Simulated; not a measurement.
This concerns the energy of one form of ZrO2 over another. The value is E(A) − E(B), in meV per atom.

A: ZrO2 (Cmmm), 12 atoms in the cell, strained: lattice held at the given values; this is a structure built by hand that this text hasn't matched to a measured one, k-point mesh 10×5×4 on the run's own vectors.
```xyz
12
Lattice="3.1113 0.0000 0.0000 0.0000 6.3392 0.0000 0.0000 0.0000 7.3417" Properties=species:S:1:pos:R:3 pbc="T T T"
Zr     0.0000     0.0000     0.0000
Zr     1.5557     0.0000     3.6709
O      0.0000     5.1173     3.6709
O      0.0000     1.2219     3.6709
O      1.5557     0.0000     1.4487
O      1.5557     0.0000     5.8930
Zr     0.0000     3.1696     3.6709
Zr     1.5557     3.1696     0.0000
O      0.0000     1.9477     0.0000
O      0.0000     4.3915     0.0000
O      1.5557     3.1696     5.1196
O      1.5557     3.1696     2.2221
```

B: ZrO2 (rutile, P4₂/mnm), 6 atoms in the cell; this is a cell whose start was taken from, or built on, an entry of a structure database, and that this text hasn't matched to a measured one, k-point mesh 10×8×8 on the run's own vectors.
```
ZrO2
1.0
    0.00000     0.00000     3.26393
    4.90112     0.00000     0.00000
    0.00000     4.90112     0.00000
Zr O
2 4
Direct
  0.00000   0.00000   0.00000
  0.50000   0.50000   0.50000
  0.00000   0.69416   0.30584
  0.00000   0.30584   0.69416
  0.50000   0.19416   0.19416
  0.50000   0.80584   0.80584
```

Computed with an electronic-structure code (plane waves, PAW), its PAW set soft_1, cutoff 420 eV, 500 eV for r2SCAN. The structures are at rest with PBE, within the held lattices; other levels are single points on them. HSE06 runs on coarser k-point meshes, mended by the PBE difference between the two meshes. Neutral cells; Fermi-Dirac smearing of at most 0.05 eV in the solids, energies taken to zero width. The lattices are those relaxed with PBE or held as stated, so at other levels the solids can be strained, which adds to the spread. A dispersion term (D3(BJ), or D4 for r2SCAN) was computed beside these levels and is taken off wherever the name lacks it. Space groups of crystals are read within 0.01 Å. Static lattices, no vibrational contributions. Cells are local rest points, mostly with their start's symmetry. No phonons were computed, so the higher form may be unstable once its symmetry is let go.

### Question
Predict the value from HSE06.

### Answer
235 meV/atom for A less B, so ZrO2 (rutile, P4₂/mnm) (B) lies lower.

### Question
How does the value move with the functional?

### Answer
```
Functional  value (meV/atom)  less HSE06
----------  ----------------  ----------
PBE                      263          28
r2SCAN                   251          16
```

The levels shown span 28 meV/atom, from HSE06 (235) to PBE (263).

The program is a quantum-chemistry and plane-wave code.
